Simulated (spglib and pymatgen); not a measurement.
Simulated powder pattern, Co Kα, λ = 1.79026 Å (kinematic, ideal powder, no thermal factors, no anomalous dispersion; the 14 strongest lines at most, above 1 %, up to 2θ = 90°):

| 2θ (°) | I/Imax (%) |
|---|---|
| 23.00 | 38 |
| 31.72 | 92 |
| 34.62 | 72 |
| 36.41 | 38 |
| 41.15 | 33 |
| 41.24 | 100 |
| 42.14 | 56 |
| 42.77 | 26 |
| 51.03 | 19 |
| 51.12 | 31 |
| 68.80 | 20 |
| 72.77 | 25 |
| 75.16 | 86 |
| 77.34 | 19 |

**Question.** To which candidate does the pattern belong?
A) V4Ag2O11, C2/m (No. 12), a = 15.2260 Å, b = 3.5581 Å, c = 9.4077 Å, α = γ = 90.00°, β = 127.10°
B) Mg3V2O8, Cmce (No. 64), a = 6.0360 Å, b = 11.4609 Å, c = 8.2933 Å, α = β = γ = 90.00°
C) Mg(BiO3)2, P4₂/mnm (No. 136), a = b = 4.8547 Å, c = 9.8148 Å, α = β = γ = 90.00°
D) V2PbO6, C2/m (No. 12), a = 15.9123 Å, b = 3.6623 Å, c = 9.4587 Å, α = γ = 90.00°, β = 109.31°

**Answer.** B, Mg3V2O8, Cmce (No. 64), a = 6.0360 Å, b = 11.4609 Å, c = 8.2933 Å, α = β = γ = 90.00°

Other candidates: Mg(BiO3)2, DFT-relaxed, Materials Project mp-28447; V2PbO6, DFT-relaxed, Materials Project mp-21126; V4Ag2O11, DFT-relaxed, Materials Project mp-19402.

Coordinates from mp-19034 of the Materials Project (computed, not measured). By spglib and pymatgen, symprec 0.01 Å.
